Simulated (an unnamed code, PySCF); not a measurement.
Potential energy curve for GeH, doublet.

Levels: UHF/cc-pVDZ (unnamed code); UKS-M06-2X/6-31G* = unrestricted M06-2X/6-31G*, spherical d in PySCF; CASSCF(5,5)/cc-pVDZ (unnamed code); UCCSD(T) = CCSD(T) on UHF/cc-pVDZ, cores with 3d frozen run with the unnamed code.

Energies are in kJ/mol, each relative to the lowest point of its own curve near equilibrium.

| R / Å | UHF | UKS-M06-2X/6-31G* | CASSCF(5,5) | UCCSD(T) |
|---|---|---|---|---|
| 1.19 | 211.7 | 219.0 | 222.5 | 217.9 |
| 1.28 | 109.2 | 115.3 | 118.7 | 114.6 |
| 1.35 | 58.5 | 63.4 | 66.6 | 63.0 |
| 1.42 | 26.4 | 30.0 | 32.7 | 29.9 |
| 1.52 | 3.9 | 5.6 | 7.1 | 5.6 |
| 1.55 | 1.2 | 2.3 | 3.4 | 2.3 |
| 1.60 | 0.0 | 0.0 | 0.3 | 0.0 |
| 1.63 | 0.9 | 0.3 | 0.0 | 0.2 |
| 1.69 | 5.9 | 3.9 | 2.4 | 3.7 |
| 1.77 | 17.6 | 13.6 | 10.3 | 13.2 |
| 1.88 | 40.1 | 33.4 | 27.0 | 32.1 |
| 1.97 | 61.8 | 53.0 | 43.7 | 50.6 |
| 2.15 | 106.2 | 96.8 | 80.2 | 90.9 |
| 2.44 | 150.7 | 167.9 | 136.3 | 153.4 |
| 2.64 | 166.2 | 203.6 | 168.3 | 189.0 |
| 2.83 | 174.8 | 225.7 | 192.1 | 215.1 |
| 3.21 | 183.1 | 249.6 | 221.1 | 244.5 |
| 3.59 | 186.2 | 260.0 | 233.3 | 254.2 |
| 3.88 | 187.2 | — | 237.1 | 256.7 |
| 4.29 | 187.8 | — | 239.3 | 257.9 |
| 4.82 | 188.1 | — | 240.2 | 258.4 |
| 5.69 | 188.2 | — | 240.6 | 258.6 |
| 6.43 | 188.2 | — | 240.6 | 258.7 |

At the longest distance, 6.43 Å, UCCSD(T) lies highest above its minimum (258.7 kJ/mol) and UHF lowest (188.2 kJ/mol).

A dash means that the run gave no value there, or that the column was ended at a point which the program doubted or which failed a test of continuity chosen for this set; such a test can also cut sound points.

The unrestricted determinant behind UHF, UCCSD(T) is spin-contaminated at 2.15 to 6.43 Å (<S²> up to 1.8, against 0.75 for a pure doublet). The unrestricted determinant behind UKS-M06-2X/6-31G* is spin-contaminated at 2.44 to 6.43 Å (<S²> up to 1.8, against 0.75 for a pure doublet).
